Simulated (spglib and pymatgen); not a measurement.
```cif
data_La4Mn8O20
_chemical_formula_sum 'La4 Mn8 O20'
_space_group_name_H-M_alt 'Pbam'
_space_group_IT_number 55
_space_group_name_Hall '-P 2 2ab'
_cell_length_a 7.74964
_cell_length_b 8.79738
_cell_length_c 5.84353
_cell_angle_alpha 90.000
_cell_angle_beta 90.000
_cell_angle_gamma 90.000
loop_
_atom_site_label
_atom_site_type_symbol
_atom_site_symmetry_multiplicity
_atom_site_Wyckoff_symbol
_atom_site_fract_x
_atom_site_fract_y
_atom_site_fract_z
_atom_site_occupancy
La1 La 4 g 0.14574 0.17280 0.00000 1
Mn1 Mn 4 h 0.41004 0.35131 0.50000 1
Mn2 Mn 4 f 0.00000 0.50000 0.25827 1
O1 O 8 i 0.40391 0.20658 0.24980 1
O2 O 4 h 0.15185 0.43749 0.50000 1
O3 O 4 e 0.00000 0.00000 0.27888 1
O4 O 4 g 0.15458 0.44884 0.00000 1
```

### Question
Do the factor-group analysis of the Γ-point phonons.

### Answer
Point group mmm, 32 atoms in the primitive cell, 96 modes. Γ = 13Ag + 13B1g + 11B2g + 11B3g + 9Au + 9B1u + 15B2u + 15B3u. Acoustic: B1u + B2u + B3u. IR active: 8B1u + 14B2u + 14B3u. Raman active: 13Ag + 13B1g + 11B2g + 11B3g. Silent: 9Au. (Labels as in phonopy's character tables, standard setting.)

Structure: Materials Project mp-21444, relaxed with DFT. (spglib and pymatgen; tolerance 0.01 Å.)
